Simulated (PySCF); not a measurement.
Gas-phase reaction: 2 SiF₄ + 3 Si₂H₆ ⇌ 3 SiHF + 5 SiH₃F

Energies from PySCF, thermal terms from the rigid-rotor harmonic-oscillator model, ideal gas at 1 bar. † marks an energy on the PBE0/def2-TZVP geometry and frequencies; other levels use their own. 6-31G* has spherical d functions here. All species are closed-shell singlets. B3LYP is the form with VWN-RPA correlation. SiHF: computed as isolated molecules; such fragments, hydroxides, amides, oligomers or adducts are transient or little studied in the gas.

HF/def2-TZVP† gives ΔH°(298 K) = 688 kJ.

Question: What do LDA/def2-TZVP†, PBE/def2-TZVP†, B3LYP/6-31G* give?

Answer: LDA/def2-TZVP†: 867 kJ; PBE/def2-TZVP†: 744 kJ; B3LYP/6-31G*: 725 kJ. For scale, ΔH°(298 K) is 688 kJ at this level, 709 kJ at ωB97M-V/def2-TZVP†, and runs from 619 to 867 kJ over the 19 levels computed.
